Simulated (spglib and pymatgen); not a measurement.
Space group Imma (No. 74); a = 4.245 Å, b = 4.336 Å, c = 14.544 Å, α = β = γ = 90.00°

```json
[
 {"atom": "Ce", "site": "4e", "symmetry": "mm2", "x": "0.0000", "y": "0.2500", "z": "0.1217"},
 {"atom": "Ga", "site": "4e", "symmetry": "mm2", "x": "0.0000", "y": "0.2500", "z": "0.7099"},
 {"atom": "Ge", "site": "4e", "symmetry": "mm2", "x": "0.0000", "y": "0.2500", "z": "0.5429"}
]
```

**Question.** Which lines does a powder of this crystal give with Fe Kα radiation (λ = 1.93735 Å)?

**Answer.** Simulated powder pattern, Fe Kα, λ = 1.93735 Å (kinematic, ideal powder, no thermal factors, no anomalous dispersion; the 30 strongest lines at most, above 1 %, up to 2θ = 90°):

```csv
2θ (°),d (Å),I/Imax (%),hkl
30.90,3.636,4.2,(004)
34.88,3.232,17,(013)
35.31,3.194,14,(103)
40.49,2.800,100,(112)
47.28,2.416,24,(015)
47.62,2.399,27,(105)
53.07,2.168,21,(020)
54.31,2.122,20,(200)
62.26,1.874,13,(017)
62.54,1.866,10,(107)
62.69,1.862,1.2,(024)
63.81,1.833,1.2,(204)
65.37,1.794,4.9,(123)
66.19,1.774,5.7,(213)
74.05,1.609,15,(125)
74.83,1.594,13,(215)
79.39,1.517,14,(220)
79.79,1.510,2.2,(109)
86.45,1.414,8.9,(127)
87.20,1.405,11,(217)
87.58,1.400,1.1,(224)
88.74,1.385,1.4,(033)
```

Structure: Materials Project mp-1226599, relaxed with DFT. Analysis: spglib and pymatgen, 0.01 Å.
